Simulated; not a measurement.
Species: HBr2Ge, SMILES `[Br][GeH][Br]` (charge 0, multiplicity 2).

### Question
Give a relaxed geometry from B3LYP-D3(BJ)/def2-SVP.

### Answer
the end point of this relaxation (outside a Z-matrix the atoms follow the SMILES, hydrogens last).
Bonds (Å): Br1–Ge2 2.341, Ge2–Br3 2.341, Ge2–H4 1.568. Bond angles (°): Br1–Ge2–Br3 109.6, Br1–Ge2–H4 106.4, Br3–Ge2–H4 106.4.
